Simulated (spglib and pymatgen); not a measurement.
```
CELL_PARAMETERS angstrom
      5.06206    -2.01738     0.00000
      5.06206     2.01738     0.00000
     -1.26427     0.00000     6.46423
ATOMIC_POSITIONS crystal
  Dy 0.38024 0.38024 0.67764
  Dy 0.61976 0.61976 0.32236
  Al 0.69450 0.69450 0.86802
  Al 0.30550 0.30550 0.13198
  Al 0.00000 0.00000 0.00000
  Si 0.90776 0.90776 0.35897
  Si 0.09224 0.09224 0.64103
```

Task: Compute the reciprocal basis b1, b2, b3 (a_i·b_j = 2π δ_ij).

Result: rows in 1/Å:
```
 0.6206  -1.5573   0.1214
 0.6206   1.5573   0.1214
 0.0000   0.0000   0.9720
```

Zone volume 1.879 Å⁻³.

Task: Reduce the Γ-centred 6×6×4 Monkhorst–Pack mesh by symmetry and time reversal: how many points are left?

Result: 47 of 144.

The structure is the DFT-relaxed one (GGA, GGA+U or r2SCAN) of Materials Project entry mp-3513. By spglib and pymatgen, symprec 0.01 Å.
